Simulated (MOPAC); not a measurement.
Input for MOPAC: PM3 on C2H6Ge (SMILES [CH3][Ge][CH3]).

```
PM3 1SCF PRECISE CHARGE=0 THREADS=1
C2H6Ge

C      1.47879995 1     0.15095707 1     0.02322402 1
Ge    -0.02412099 1     0.30899875 1     1.35048592 1
C     -1.47990932 1    -0.13743952 1     0.03642653 1
H      1.43039775 1     1.03790166 1    -0.62076229 1
H      2.46034042 1     0.12782556 1     0.49546584 1
H      1.35952427 1    -0.72104864 1    -0.62482696 1
H     -1.41572076 1    -1.21542777 1    -0.15726786 1
H     -2.47677511 1     0.07991602 1     0.41848817 1
H     -1.33253620 1     0.36831687 1    -0.92123337 1
```

It printed:

```
*******************************************************************************
 **                                                                           **
 **                              MOPAC v23.2.5                                **
 **                                                                           **
 *******************************************************************************
 ** MOPAC's Digital Object Identifier: https://doi.org/10.5281/zenodo.6511958 **
 **                                                                           **
 ** Please cite the open-source release paper for use of this MOPAC version:  **
 ** J. E. Moussa and J. J. P. Stewart (2026)                                  **
 ** MOPAC: An open-source semiempirical molecular orbital program             **
 ** J. Open Source Softw., 11(119), 8025, https://doi.org/10.21105/joss.08025 **
 *******************************************************************************

                              PM3 CALCULATION RESULTS

 *******************************************************************************
 *  PM3        - The PM3 Hamiltonian to be used
 *
 *
 *
 *                 CHARGE ON SYSTEM = 0
 *
 *
 *
 *  PRECISE    - TIGHTER CRITERIA TO BE USED
 *  1SCF       - DO 1 SCF AND THEN STOP
 *  THREADS=1  - MULTI-THREADING NOT USED
 *  T=         - A TIME OF 172800.0 SECONDS REQUESTED
 *  DUMP=N     - RESTART FILE WRITTEN EVERY 7200.0 SECONDS REQUESTED
 *******************************************************************************
PM3 1SCF PRECISE CHARGE=0 THREADS=1
 C2H6Ge

   ATOM   CHEMICAL          X               Y               Z
  NUMBER   SYMBOL      (ANGSTROMS)     (ANGSTROMS)     (ANGSTROMS)

     1       C          1.47879995  *   0.15095707  *   0.02322402  *
     2      Ge         -0.02412099  *   0.30899875  *   1.35048592  *
     3       C         -1.47990932  *  -0.13743952  *   0.03642653  *
     4       H          1.43039775  *   1.03790166  *  -0.62076229  *
     5       H          2.46034042  *   0.12782556  *   0.49546584  *
     6       H          1.35952427  *  -0.72104864  *  -0.62482696  *
     7       H         -1.41572076  *  -1.21542777  *  -0.15726786  *
     8       H         -2.47677511  *   0.07991602  *   0.41848817  *
     9       H         -1.33253620  *   0.36831687  *  -0.92123337  *



          CARTESIAN COORDINATES

    NO.       ATOM           X           Y           Z

     1         C          1.4788      0.1510      0.0232
     2        Ge         -0.0241      0.3090      1.3505
     3         C         -1.4799     -0.1374      0.0364
     4         H          1.4304      1.0379     -0.6208
     5         H          2.4603      0.1278      0.4955
     6         H          1.3595     -0.7210     -0.6248
     7         H         -1.4157     -1.2154     -0.1573
     8         H         -2.4768      0.0799      0.4185
     9         H         -1.3325      0.3683     -0.9212

  H: (PM3): J. J. P. STEWART, J. COMP. CHEM. 10, 209 (1989).
  C: (PM3): J. J. P. STEWART, J. COMP. CHEM. 10, 209 (1989).
 Ge: (PM3): J. J. P. STEWART, J. COMP. CHEM. 12, 320-341 (1991).

           Empirical Formula: C2 H6 Ge  =     9 atoms



      MOLECULAR POINT GROUP   :   C2


      RHF CALCULATION, NO. OF DOUBLY OCCUPIED LEVELS = 9


 -------------------------------------------------------------------------------
 PM3 1SCF PRECISE CHARGE=0 THREADS=1
 C2H6Ge



     1SCF WAS SPECIFIED, SO BFGS WAS NOT USED
     SCF FIELD WAS ACHIEVED


                              PM3 CALCULATION
                                                       MOPAC v23.2.5 Linux




          FINAL HEAT OF FORMATION =         29.57071 KCAL/MOL =     123.72385 KJ/MOL


          COSMO AREA              =        112.71 SQUARE ANGSTROMS
          COSMO VOLUME            =        103.24 CUBIC ANGSTROMS

          IONIZATION POTENTIAL    =          8.715047 EV
          HOMO LUMO ENERGIES (EV) =         -8.715 -0.595
          NO. OF FILLED LEVELS    =          9
          MOLECULAR WEIGHT        =        102.6594         POINT GROUP:  C2

          MOLECULAR DIMENSIONS (Angstroms)

            Atom       Atom       Distance
            H     8    H     5     4.93795
            H     7    H     4     2.28288
            H     6   Ge     2     2.17865


          SCF CALCULATIONS        =          1





   ATOM   CHEMICAL          X               Y               Z
  NUMBER   SYMBOL      (ANGSTROMS)     (ANGSTROMS)     (ANGSTROMS)

     1       C          1.47879995  *   0.15095707  *   0.02322402  *
     2      Ge         -0.02412099  *   0.30899875  *   1.35048592  *
     3       C         -1.47990932  *  -0.13743952  *   0.03642653  *
     4       H          1.43039775  *   1.03790166  *  -0.62076229  *
     5       H          2.46034042  *   0.12782556  *   0.49546584  *
     6       H          1.35952427  *  -0.72104864  *  -0.62482696  *
     7       H         -1.41572076  *  -1.21542777  *  -0.15726786  *
     8       H         -2.47677511  *   0.07991602  *   0.41848817  *
     9       H         -1.33253620  *   0.36831687  *  -0.92123337  *

                             CARTESIAN COORDINATES

   1    C        1.478799950     0.150957070     0.023224020
   2   Ge       -0.024120990     0.308998750     1.350485920
   3    C       -1.479909320    -0.137439520     0.036426530
   4    H        1.430397750     1.037901660    -0.620762290
   5    H        2.460340420     0.127825560     0.495465840
   6    H        1.359524270    -0.721048640    -0.624826960
   7    H       -1.415720760    -1.215427770    -0.157267860
   8    H       -2.476775110     0.079916020     0.418488170
   9    H       -1.332536200     0.368316870    -0.921233370


           Empirical Formula: C2 H6 Ge  =     9 atoms



      MOLECULAR POINT GROUP   :   C2


                  EIGENVALUES
 -29.32542 -26.84861 -13.92870 -13.65258 -13.58488 -13.01173 -12.87311  -9.85364
  -8.71505  -0.59478   1.43819   1.96276   4.72696   4.77283   4.83557   4.92615
   5.01426   5.02267


              NET ATOMIC CHARGES AND DIPOLE CONTRIBUTIONS

  ATOM NO.   TYPE          CHARGE      No. of ELECS.   s-Pop       p-Pop
    1          C          -0.459684        4.4597     1.21135     3.24834
    2         Ge           0.618250        3.3817     1.75284     1.62891
    3          C          -0.459681        4.4597     1.21134     3.24834
    4          H           0.046152        0.9538     0.95385
    5          H           0.054090        0.9459     0.94591
    6          H           0.050313        0.9497     0.94969
    7          H           0.046171        0.9538     0.95383
    8          H           0.054090        0.9459     0.94591
    9          H           0.050299        0.9497     0.94970
 DIPOLE           X         Y         Z       TOTAL
 POINT-CHG.    -0.064     0.817     3.570     3.663
 HYBRID         0.070    -0.896    -3.916     4.017
 SUM            0.006    -0.079    -0.345     0.354


          ATOMIC ORBITAL ELECTRON POPULATIONS

     Atom    s        px        py        pz
    1  C   1.21135   1.12651   1.01626   1.10557
    2 Ge   1.75284   0.61728   0.11228   0.89935
    3  C   1.21134   1.12016   1.02914   1.09904
    4  H   0.95385
    5  H   0.94591
    6  H   0.94969
    7  H   0.95383
    8  H   0.94591
    9  H   0.94970

 **********************
 *                    *
 * JOB ENDED NORMALLY *
 *                    *
 **********************




 == MOPAC DONE ==
```

The run finished.

Cost: very roughly 0.020 core-seconds.
